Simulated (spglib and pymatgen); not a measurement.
EuGe$_{7}$Rh$_{3}$ structure problem

A powder of EuGe7Rh3 is trigonal.

Simulated powder pattern, Mo Kα, λ = 0.71073 Å (kinematic, ideal powder, no thermal factors, no anomalous dispersion; the 18 strongest lines at most, above 1 %, up to 2θ = 45°):

```json
[
 {"2θ (°)": "11.88", "I/Imax (%)": "44"},
 {"2θ (°)": "14.28", "I/Imax (%)": "38"},
 {"2θ (°)": "15.70", "I/Imax (%)": "39"},
 {"2θ (°)": "15.88", "I/Imax (%)": "69"},
 {"2θ (°)": "16.88", "I/Imax (%)": "69"},
 {"2θ (°)": "17.64", "I/Imax (%)": "100"},
 {"2θ (°)": "17.88", "I/Imax (%)": "56"},
 {"2θ (°)": "18.61", "I/Imax (%)": "27"},
 {"2θ (°)": "20.58", "I/Imax (%)": "84"},
 {"2θ (°)": "21.49", "I/Imax (%)": "25"},
 {"2θ (°)": "21.52", "I/Imax (%)": "62"},
 {"2θ (°)": "22.96", "I/Imax (%)": "23"},
 {"2θ (°)": "27.46", "I/Imax (%)": "18"},
 {"2θ (°)": "28.12", "I/Imax (%)": "22"},
 {"2θ (°)": "28.79", "I/Imax (%)": "21"},
 {"2θ (°)": "29.91", "I/Imax (%)": "45"},
 {"2θ (°)": "29.99", "I/Imax (%)": "25"},
 {"2θ (°)": "39.62", "I/Imax (%)": "20"}
]
```

Question: Index the lines and give the lattice centring and cell parameters.

Answer: Centring R, a = 7.922 Å, b = 7.922 Å, c = 20.701 Å, α = 90.00°, β = 90.00°, γ = 120.00°. Lines: 11.88° (1 1 -2 3), 14.28° (0 2 -2 4), 15.70° (1 1 -2 6), 15.88° (2 1 -3 1), 16.88° (0 1 -1 8), 17.64° (2 1 -3 4), 17.88° (3 0 -3 0), 18.61° (1 2 -3 5), 20.58° (1 1 -2 9), 21.49° (0 3 -3 6)+(3 0 -3 6), 21.52° (2 2 -4 3), 22.96° (1 3 -4 4), 27.46° (4 1 -5 0), 28.12° (4 1 -5 3)+(1 4 -5 3), 28.79° (0 4 -4 8), 29.91° (3 0 -3 12)+(0 3 -3 12), 29.99° (1 4 -5 6)+(4 1 -5 6), 39.62° (3 3 -6 12). The structure behind the pattern has space group R-3c, hexagonal axes (No. 167); the lines alone need not fix it.

Structure: Materials Project mp-1191926, relaxed with DFT. Worked out with spglib and pymatgen to 0.01 Å.
